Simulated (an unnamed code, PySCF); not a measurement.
C2H3ClO2Si, SMILES Cl[SiH]1OC=CO1.

The structure is a stationary point at B3LYP-D3(BJ)/def2-SVP. This is a generated structure with no PubChem entry under its InChIKey; it may be hypothetical.

Vertical ionisation energy (IE) and electron affinity (EA) in eV. Rows of orbital energies are one-electron estimates. Where ΔSCF, EOM or ADC give a negative EA the extra electron is unbound and the value depends on the basis.

```
level                                                                  IE     EA
-------------------------------------------------------------------  ----  -----
−ε(HOMO), −ε(LUMO), PBE0/def2-TZVP (PySCF)                           6.57  -0.14
−ε(HOMO), −ε(LUMO), PBE/def2-TZVP (PySCF)                            5.38   0.79
ΔSCF, PBE0/def2-SVPD (unnamed code), final states of multiplicity 2 and 2  8.87  -1.57
ΔSCF, PBE/def2-SVPD (unnamed code), final states of multiplicity 2 and 2   8.72  -1.37
```

Q: What vertical singlet–triplet gap does ΔSCF give with PBE0/def2-SVPD (unnamed code) and with PBE/def2-SVPD (unnamed code)? (The exact figures need the calculation; the answer reports its results.)

A: 3.97 and 4.08 eV (triplet above singlet where positive).
